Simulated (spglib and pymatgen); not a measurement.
# Ho₅In₃: a form to analyse

The cell below is in an arbitrary setting: basis, origin, orientation and order of atoms are not standard.

```yaml
crystal:
  lattice:
    - [2.37633, 4.81049, 14.60210]
    - [2.56206, -5.80776, 1.49635]
    - [0.32216, 4.90108, -9.95382]
  atoms:
    - { symbol: Ho, position: [0.82590, 0.08161, 0.99540] }
    - { symbol: Ho, position: [0.15924, 0.59490, 0.75869] }
    - { symbol: Ho, position: [0.39595, 0.56832, 0.23211] }
    - { symbol: Ho, position: [0.82590, 0.58161, 0.99540] }
    - { symbol: Ho, position: [0.49257, 0.58161, 0.99540] }
    - { symbol: Ho, position: [0.15924, 0.56832, 0.23211] }
    - { symbol: Ho, position: [0.39595, 0.30503, 0.46882] }
    - { symbol: Ho, position: [0.49257, 0.08161, 0.99540] }
    - { symbol: Ho, position: [0.92253, 0.59490, 0.75869] }
    - { symbol: Ho, position: [0.92253, 0.85819, 0.52198] }
    - { symbol: In, position: [0.15924, 0.23358, 0.39737] }
    - { symbol: In, position: [0.56121, 0.23358, 0.39737] }
    - { symbol: In, position: [0.56121, 0.13555, 0.79934] }
    - { symbol: In, position: [0.75727, 0.02767, 0.19146] }
    - { symbol: In, position: [0.75727, 0.92964, 0.59343] }
    - { symbol: In, position: [0.15924, 0.92964, 0.59343] }
```

### Question
Reduce this cell to its standard setting and name the space group.

### Answer
Hexagonal, point group 6/mmm, Pearson symbol hP16; the primitive cell holds 16 atoms. Sites, in one of the equivalent choices of origin:

Space group P6₃/mcm (No. 193); a = 8.982 Å, b = 8.982 Å, c = 6.522 Å, α = 90.00°, β = 90.00°, γ = 120.00°

| atom | site | symmetry | x | y | z |
|---|---|---|---|---|---|
| Ho | 4d | 3.2 | 0.3333 | 0.6667 | 0.0000 |
| Ho | 6g | m2m | 0.2367 | 0.2367 | 0.2500 |
| In | 6g | m2m | 0.5980 | 0.5980 | 0.2500 |

The structure is the DFT-relaxed one (GGA, GGA+U or r2SCAN) of Materials Project entry mp-1188417. Analysis: spglib and pymatgen, 0.01 Å.
